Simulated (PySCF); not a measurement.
ReO₃Cl, SMILES [O]=[Re](=[O])(=[O])[Cl], multiplicity 1. Heavy atoms are numbered as in [Re:1](=[O:2])(=[O:3])(=[O:4])[Cl:5].

Geometry optimised at B3LYP-D3(BJ)/def2-SVP. The multiplicity is an assumed one; no other spin state was optimised. The isomer is the one that the SMILES or the coordinates give; other isomers of the formula were not compared. The def2 effective core potentials stand for the cores of Re; spin–orbit coupling is left out.

Computed with PBE/def2-TZVP run with PySCF.

ESP charges are fitted to the potential on shells at 1.4 to 2.0 van der Waals radii. Atomic charges (e), one atom of each kind:

```json
[
 {"atom": "Re1", "Mulliken": "1.32", "ESP fit": "___", "Löwdin": "0.58"},
 {"atom": "O2", "Mulliken": "-0.37", "ESP fit": "___", "Löwdin": "-0.23"},
 {"atom": "Cl5", "Mulliken": "-0.22", "ESP fit": "___", "Löwdin": "0.12"}
]
```

Task: Complete the blanks. (The exact figures need the calculation; the answer reports its results.)

Result: 
- Re1, ESP fit: 0.89
- O2, ESP fit: -0.28
- Cl5, ESP fit: -0.06
